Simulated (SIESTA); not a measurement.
**Short convergence ladders for MoSi2 (I4mm, 3 atoms in the cell)**

```
MoSi2
1.0
   -1.59698     1.59698     3.90537
    1.59698    -1.59698     3.90537
    1.59698     1.59698    -3.90537
Si Mo
2 1
Direct
  0.67140   0.67140   0.00000
  0.33500   0.33500   0.00000
  0.00000   0.00000   0.00000
```

Base method: GGA PBE, numerical atomic orbitals DZP, PseudoDojo PBE standard norm-conserving potentials (rewritten from UPF to PSML) (SIESTA).

Base settings: XC.functional = GGA; XC.authors = PBE; potentials = PseudoDojo PBE standard; PAO.BasisSize = DZP; PAO.EnergyShift = 0.005 Ry; MeshCutoff = 400 Ry; kgrid.MonkhorstPack = 7 7 7; OccupationFunction = MP; OccupationMPOrder = 0; ElectronicTemperature = 1160.45 K.

Core times come from one kind of shared machine, to one figure; runs under 30 s give none.

**Shifted k-point meshes**

| kgrid.MonkhorstPack | free energy less the last step's (meV/atom) | pressure (GPa) | largest difference of a force vector from the last step's (eV/Å) | core time / last (rough) |
|---|---|---|---|---|
| 2 2 2 shifted by 0.5 0.5 0.5 | 347.34 | 11.57 | 1.023 | 0.3 |
| 4 4 4 shifted by 0.5 0.5 0.5 | 23.52 | 5.97 | 0.135 | 0.3 |
| 6 6 6 shifted by 0.5 0.5 0.5 | -0.53 | 5.57 | 0.007 | 0.5 |
| 12 12 12 shifted by 0.5 0.5 0.5 | 0.00 | 5.60 | 0.000 | 1 |

Coarsest kgrid.MonkhorstPack that holds the forces within 0.02 eV/Å of the last step, with all finer ones: 6 6 6 shifted by 0.5 0.5 0.5; the step before is off by 0.14 eV/Å.

Coarsest kgrid.MonkhorstPack that holds the pressure within 1 GPa of the last step, with all finer ones: 4 4 4 shifted by 0.5 0.5 0.5, at about 0.3 of the last step's time; the step before is off by 6.0 GPa.

Coarsest kgrid.MonkhorstPack that holds the free energy within 2 meV/atom of the last step, with all finer ones: 6 6 6 shifted by 0.5 0.5 0.5; the step before is off by 24 meV/atom.

**The k-point mesh at a smearing width of 0.05 eV**

In this ladder: ElectronicTemperature = 580.23 K.

| kgrid.MonkhorstPack | free energy less the last step's (meV/atom) | largest difference of a force vector from the last step's (eV/Å) | core time / last (rough) |
|---|---|---|---|
| 5 5 5 | 3.63 | 0.050 | 0.3 |
| 7 7 7 | -0.71 | 0.023 | 0.3 |
| 9 9 9 | 0.59 | 0.039 | 0.4 |
| 13 13 13 | 0.00 | 0.000 | 1 |

Coarsest kgrid.MonkhorstPack that holds the forces within 0.02 eV/Å: not settled: the last two steps still differ by 0.039 eV/Å, over half the tolerance, so the ladder does not show it.

Coarsest kgrid.MonkhorstPack that holds the free energy within 2 meV/atom of the last step, with all finer ones: 7 7 7, at about 0.3 of the last step's time; the step before is off by 3.6 meV/atom.

On the base run: the starting cell has typed, rounded lattice constants, without a prior relaxation at this level. Its lattice was rescaled by up to half a per cent. One atom was moved a little off its site on purpose. Spin polarisation is off. Values carry the incompleteness of an atom-centred basis. In the base run, with a pressure of about 6 GPa the cell is away from its equilibrium volume at this level.
